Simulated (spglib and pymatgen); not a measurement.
Space group Cm (No. 8); a = 9.690 Å, b = 5.596 Å, c = 5.619 Å, α = 90.00°, β = 125.35°, γ = 90.00°

```tsv
atom	site	symmetry	x	y	z
Na	2a	m	0.2483	0.0000	0.7403
La	2a	m	0.2490	0.5000	0.2601
Mg	2a	m	0.0008	0.0000	0.0026
Te	2a	m	0.4991	0.0000	0.4992
O	4b	1	0.0437	0.2600	0.3014
O	4b	1	0.4580	0.2466	0.6946
O	2a	m	0.2602	0.0000	0.1837
O	2a	m	0.2392	0.5000	0.8223
```

Problem. Treat the ions as point charges Na +1, La +3, Mg +2, Te +6, O -2: what are the Madelung potentials and the lattice sum per formula unit?

Solution. Ewald energy -398.85 eV per NaLaMgTeO6 (-38483 kJ/mol). Potentials: Na (2a) -13.91 V, La (2a) -26.96 V, Mg (2a) -29.04 V, Te (2a) -59.10 V, O (4b at 0.044, 0.260, 0.301) 24.29 V, O (4b at 0.458, 0.247, 0.695) 24.23 V, O (2a at 0.260, 0.000, 0.184) 23.89 V, O (2a at 0.239, 0.500, 0.822) 24.16 V (zero of potential: the cell average). This is the point-charge term alone, without repulsion, polarisation or covalency.

Structure: Materials Project mp-1220776, relaxed with DFT. (spglib and pymatgen; tolerance 0.01 Å.)
